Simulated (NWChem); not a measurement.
Molecule: C$_{2}$H$_{8}$BFO; SMILES of its parts BF.COC

```xyz
13

B      0.8035    -0.9990     0.2468
H      0.8557    -0.8140     1.4439
H      1.8248    -0.8987    -0.3889
F     -0.0705    -1.9779    -0.1583
C      0.7452     1.6412    -0.0083
O     -0.0040     0.4494    -0.2823
C     -1.3783     0.5271     0.1357
H      0.7833     1.8296     1.0709
H      1.7499     1.4685    -0.3933
H      0.2767     2.4829    -0.5267
H     -1.8728     1.3283    -0.4214
H     -1.4349     0.7154     1.2144
H     -1.8166    -0.4400    -0.1011
```
Atoms are numbered in this order, from 1.

Results from NWChem. Pople sets run with spherical d functions. Structure relaxed at the B3LYP/6-31G* (spherical d) level. Vzz is the largest principal value of the second derivative of the potential at the nucleus (NWChem prints the opposite sign); η is the asymmetry. Non-relativistic.

```
level                  Vzz B1 (a.u.)  η B1  Vzz O6 (a.u.)  η O6
---------------------  -------------  ----  -------------  ----
Hartree-Fock/6-31G*            0.340  0.71         -1.822  0.72
Hartree-Fock/def2-SVP          0.332  0.66         -1.851  0.72
PBE/def2-SVP                   0.292  0.69         -1.793  0.67
PBE/def2-TZVP                  0.331  0.72              …  0.67
```

What belongs in the gaps?


- PBE/def2-TZVP, Vzz O6 (a.u.): -1.837
